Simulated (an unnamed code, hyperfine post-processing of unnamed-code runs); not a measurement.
# Li2MnF4: isotropic lines and sites in a paramagnetic 7Li spectrum

Calculated values: DFT, r2SCAN, plane-wave PAW, default files (PAW set soft_2), collinear spin, scalar-relativistic (unnamed code), contact and point-dipole shifts scaled to 330 K with Θ = 0 K (a pure Curie law); spin-only moments, above the ordering temperature.

```cif
data_structure
_symmetry_space_group_name_H-M 'P 1'
_symmetry_Int_Tables_number 1
_cell_length_a 3.3432
_cell_length_b 6.6865
_cell_length_c 8.8579
_cell_angle_alpha 79.122
_cell_angle_beta 79.122
_cell_angle_gamma 60.000
_cell_volume 167.36
loop_
_atom_site_label
_atom_site_type_symbol
_atom_site_fract_x
_atom_site_fract_y
_atom_site_fract_z
_atom_site_occupancy
Mn1 Mn 0.00000 0.00000 0.00000 1
Mn2 Mn 0.00000 0.50000 0.00000 1
F3 F 0.12738 0.06368 0.61788 1
F4 F 0.12738 0.56368 0.61788 1
F5 F 0.63115 0.31557 0.10655 1
F6 F 0.63115 0.81557 0.10655 1
F7 F 0.36885 0.18443 0.89345 1
F8 F 0.36885 0.68443 0.89345 1
F9 F 0.87262 0.43632 0.38212 1
F10 F 0.87262 0.93632 0.38212 1
Li11 Li 0.20256 0.10129 0.39231 1
Li12 Li 0.20256 0.60129 0.39231 1
Li13 Li 0.79744 0.39871 0.60769 1
Li14 Li 0.79744 0.89871 0.60769 1
```

7Li MAS at 9.4 T (155.6 MHz), 30 kHz, 330 K; contact and dipolar shift alone, no orbital or quadrupolar part; lines under 1.5 % of the strongest are left out. Lines of the NMR spectrum (strongest = 100):

| position (ppm) | intensity |
| --- | --- |
| -1532.8 | 2.3 |
| -1339.9 | 7.7 |
| -1147.1 | 31 |
| -954.2 | 86 |
| -761.4 | 100 |
| -568.5 | 66 |
| -375.6 | 41 |
| -182.8 | 19 |
| 10.1 | 32 |
| 202.9 | 46 |
| 395.8 | 21 |
| 588.7 | 22 |
| 781.5 | 39 |
| 974.4 | 14 |
| 1167.2 | 23 |
| 1360.1 | 24 |
| 1553.0 | 28 |
| 1745.8 | 22 |
| 1938.7 | 14 |
| 2131.5 | 7.1 |
| 2324.4 | 3.0 |

**Question.** Which lines are isotropic ones rather than spinning sidebands, and which Li atoms give them?

Sidebands are spaced by 193 ppm (the spinning rate over the resonance of 155.6 MHz). An isotropic line need not be the tallest: it is the area-weighted centre of its own family of sidebands, and the one that stays put when the rate is changed. Isotropic shifts: 10 ppm for atom 11 and the 3 atoms equivalent to it (no Mn linked through a nearest anion), reduced anisotropy 2149 ppm.

Measured cost of this study's runs, whether or not they are used above (unnamed code, Li2MnF4, 14 atoms), all on 4 threads of Arm Neoverse V2, shared host:

| run | level | k-mesh | cutoff | runs | wall time |
| --- | --- | --- | --- | --- | --- |
| relaxation of atoms and fields at the nuclei | r2SCAN, spin-polarised | 6×6×6 | 500 eV | 1 | 2.8 min |
| SCF and fields at the nuclei | r2SCAN, spin-polarised | 7×7×7 | 500 eV | 2 | 45 s to 1.8 min each |
| SCF and fields at the nuclei | PBEsol+U, spin-polarised | 7×7×7 | 420 eV | 1 | 48 s |
| SCF and fields at the nuclei | LDA+U, spin-polarised | 7×7×7 | 420 eV | 1 | 39 s |
| SCF and fields at the nuclei | HSE06, spin-polarised | 5×5×5 | 420 eV | 1 | 4.1 min |
| SCF and fields at the nuclei (altered settings) | r2SCAN, spin-polarised | 6×6×6 | 500 eV | 1 | 65 s |
| SCF and fields at the nuclei (altered settings) | r2SCAN+U, spin-polarised | 7×7×7 | 550 eV | 1 | 2.2 min |

[Logs are printed without paths, hosts, clocks, repeated set-up lines and the standing remarks that a program may print on its own settings, such as how far it seeks lower states.]

[Hosts, paths, dates, database ids (printed as entryN), source tags and the programs' standing remarks are cut or masked in the printed files.]
